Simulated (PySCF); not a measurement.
Gas-phase reaction: 3 Al(CH3)3 ⇌ 3 AlH(CH3)2 + C3H6 (propylene)

Energies from PySCF, thermal terms from the rigid-rotor harmonic-oscillator model, ideal gas at 1 bar. † marks an energy on the PBE0/def2-TZVP geometry and frequencies. MP2 and CCSD(T) freeze the core. All species are closed-shell singlets. B3LYP is the form with VWN-RPA correlation. Methyl groups turn as free rotors in Al(CH3)3, AlH(CH3)2. AlH(CH3)2: computed as isolated molecules; such fragments, hydroxides, amides, oligomers or adducts are transient or little studied in the gas. MP2 isn't extrapolated to the basis-set limit; its ΔH°(298 K) is 191.9 kJ in def2-SVP and 219.7 kJ in def2-TZVPP. CCSD(T) isn't extrapolated to the basis-set limit. The harmonic model lacks anharmonicity and excited electronic states, which grow with temperature; levels with a mode under 35 cm⁻¹ are left out. Internal rotation in C3H6 (propylene) is treated as a harmonic vibration of one conformer, which makes the entropy rough.

```json
[
 {"level": "B3LYP/def2-TZVP†", "ΔE electronic, kJ": "203", "ΔH°(298 K), kJ": "186", "ΔS°(298 K), J/K": "153", "ΔG°(1600 K), kJ": "-54"},
 {"level": "BLYP/def2-TZVP†", "ΔE electronic, kJ": "192", "ΔH°(298 K), kJ": "175", "ΔS°(298 K), J/K": "153", "ΔG°(1600 K), kJ": "-65"},
 {"level": "CCSD(T)/def2-SVP†", "ΔE electronic, kJ": "190", "ΔH°(298 K), kJ": "173", "ΔS°(298 K), J/K": "153", "ΔG°(1600 K), kJ": "-67"},
 {"level": "HF/def2-TZVP†", "ΔE electronic, kJ": "173", "ΔH°(298 K), kJ": "156", "ΔS°(298 K), J/K": "153", "ΔG°(1600 K), kJ": "-85"},
 {"level": "MP2/def2-TZVPP†", "ΔE electronic, kJ": "237", "ΔH°(298 K), kJ": "220", "ΔS°(298 K), J/K": "153", "ΔG°(1600 K), kJ": "-21"},
 {"level": "r2SCAN/def2-TZVP†", "ΔE electronic, kJ": "237", "ΔH°(298 K), kJ": "220", "ΔS°(298 K), J/K": "153", "ΔG°(1600 K), kJ": "-21"}
]
```
ΔH° is lowest at HF/def2-TZVP† and highest at r2SCAN/def2-TZVP†. No reference value is set beside these.
